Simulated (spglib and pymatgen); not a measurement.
Simulated powder pattern, Cu Kα, λ = 1.54184 Å (kinematic, ideal powder, no thermal factors, no anomalous dispersion; the 14 strongest lines at most, above 1 %, up to 2θ = 90°):

```tsv
2θ (°)	I/Imax (%)
14.02	31
14.39	100
14.74	76
18.02	44
19.14	78
19.29	79
29.01	51
35.38	31
36.05	96
36.25	60
36.50	58
42.97	60
43.61	61
44.13	50
```

Q: Which structure gives this pattern?
A) Na3FeS3, P2₁/c (No. 14), a = 7.1038 Å, b = 6.8301 Å, c = 14.4098 Å, α = γ = 90.00°, β = 118.78°
B) Ta9(FeS3)2, P-62m (No. 189), a = b = 10.2518 Å, c = 3.2921 Å, α = β = 90.00°, γ = 120.00°
C) Na6FeS4, P6₃mc (No. 186), a = b = 8.9466 Å, c = 6.9474 Å, α = β = 90.00°, γ = 120.00°
D) Na2(TaS2)3, R32, hexagonal axes (No. 155), a = b = 5.8357 Å, c = 43.1668 Å, α = β = 90.00°, γ = 120.00°

A: A, Na3FeS3, P2₁/c (No. 14), a = 7.1038 Å, b = 6.8301 Å, c = 14.4098 Å, α = γ = 90.00°, β = 118.78°

Other candidates: Na2(TaS2)3, DFT-relaxed, Materials Project mp-1221434; Na6FeS4, DFT-relaxed, Materials Project mp-9266; Ta9(FeS3)2, DFT-relaxed, Materials Project mp-615821.

Coordinates from mp-561456 of the Materials Project (computed, not measured). By spglib and pymatgen, symprec 0.01 Å.
